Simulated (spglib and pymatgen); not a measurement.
## Sm$_{2}$Ga$_{3}$Cu in Pmm2

Space group Pmm2 (No. 25); a = 3.781 Å, b = 4.355 Å, c = 7.550 Å, α = 90.00°, β = 90.00°, γ = 90.00°

| atom | site | symmetry | x | y | z |
|---|---|---|---|---|---|
| Sm | 1b | mm2 | 0.0000 | 0.5000 | 0.0036 |
| Sm | 1a | mm2 | 0.0000 | 0.0000 | 0.4970 |
| Ga | 1c | mm2 | 0.5000 | 0.0000 | 0.8360 |
| Ga | 1c | mm2 | 0.5000 | 0.0000 | 0.1749 |
| Ga | 1d | mm2 | 0.5000 | 0.5000 | 0.6577 |
| Cu | 1d | mm2 | 0.5000 | 0.5000 | 0.3308 |

### Question
Do the factor-group analysis of the Γ-point phonons.

### Answer
Point group mm2, 6 atoms in the primitive cell, 18 modes. Γ = 6A1 + 6B1 + 6B2. Acoustic: A1 + B1 + B2. IR active: 5A1 + 5B1 + 5B2. Raman active: 5A1 + 5B1 + 5B2. Silent: none. (Labels as in phonopy's character tables, standard setting.)

### Question
Which tensor components does the point group allow?

### Answer
| Item | Result |
|---|---|
| Point group | mm2 |
| Centre of inversion | no |
| Chiral (Sohncke) group | no |
| Spontaneous polarisation | allowed, components z |
| Dielectric tensor | 3 independent; non-zero ε11, ε22, ε33 |
| Piezoelectric tensor | 5 independent; non-zero d15, d24, d31, d32, d33 |
| Elastic tensor | 9 independent; non-zero C11, C12, C13, C22, C23, C33, C44, C55, C66 |

(Cartesian frame: a along x, b in the xy plane; Voigt indices.)

The structure is the DFT-relaxed one (GGA, GGA+U or r2SCAN) of Materials Project entry mp-1219137. Analysis: spglib and pymatgen, 0.01 Å.
